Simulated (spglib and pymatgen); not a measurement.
# Er6CoBr10 in P-1

Space group P-1 (No. 2); a = 7.1852 Å, b = 8.8577 Å, c = 9.0235 Å, α = 107.97°, β = 97.11°, γ = 105.13°

```csv
atom,site,symmetry,x,y,z
Er,2i,1,0.3569,0.1331,0.6760
Er,2i,1,0.0310,0.7166,0.4144
Er,2i,1,0.1210,0.0456,0.2548
Co,1b,-1,0.0000,0.0000,0.5000
Br,2i,1,0.5492,0.1839,0.4131
Br,2i,1,0.2141,0.7402,0.1510
Br,2i,1,0.0868,0.3736,0.3240
Br,2i,1,0.2575,0.0877,0.9630
Br,2i,1,0.6491,0.5427,0.2252
```

Task: Expand the sites to the full conventional cell.

Result: 17 atoms, in fractional coordinates:

```
atom       x       y       z
----  ------  ------  ------
Er    0.3569  0.1331  0.6760
Er    0.6431  0.8669  0.3240
Er    0.0310  0.7166  0.4144
Er    0.9690  0.2834  0.5856
Er    0.1210  0.0456  0.2548
Er    0.8790  0.9544  0.7452
Co    0.0000  0.0000  0.5000
Br    0.4508  0.8161  0.5869
Br    0.5492  0.1839  0.4131
Br    0.2141  0.7402  0.1510
Br    0.7859  0.2598  0.8490
Br    0.0868  0.3736  0.3240
Br    0.9132  0.6264  0.6760
Br    0.2575  0.0877  0.9630
Br    0.7425  0.9123  0.0370
Br    0.3509  0.4573  0.7748
Br    0.6491  0.5427  0.2252
```

The structure is the DFT-relaxed one (GGA, GGA+U or r2SCAN) of Materials Project entry mp-1189721. (spglib and pymatgen; tolerance 0.01 Å.)
